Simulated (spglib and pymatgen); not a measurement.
## Dy3Mg: one structure

Space group P4/mmm (No. 123); a = 3.5623 Å, b = 3.5623 Å, c = 9.3030 Å, α = 90.00°, β = 90.00°, γ = 90.00°

| atom | site | symmetry | x | y | z |
|---|---|---|---|---|---|
| Dy | 2h | 4mm | 0.5000 | 0.5000 | 0.2346 |
| Dy | 1b | 4/mmm | 0.0000 | 0.0000 | 0.5000 |
| Mg | 1a | 4/mmm | 0.0000 | 0.0000 | 0.0000 |

Which reflections appear in the electron diffraction pattern down [211]?

one of each Friedel pair, out to 0.89 1/Å (kinematic intensities, thin crystal, no double diffraction; above 0.5 % of the strongest):

```tsv
hkl	g (1/Å)	d (Å)	I (%)
0 1 -1	0.301	3.327	8.7
1 0 -2	0.354	2.828	100
1 -1 -1	0.411	2.431	1.9
1 1 -3	0.511	1.955	9.0
0 2 -2	0.601	1.663	2.0
1 -2 0	0.628	1.593	2.1
2 0 -4	0.707	1.414	29
1 2 -4	0.761	1.314	0.9
2 -2 -2	0.823	1.216	1.1
2 1 -5	0.826	1.210	6.2
1 -3 1	0.894	1.118	0.6
```

Coordinates from mp-1225309 of the Materials Project (computed, not measured). (spglib and pymatgen; tolerance 0.01 Å.)
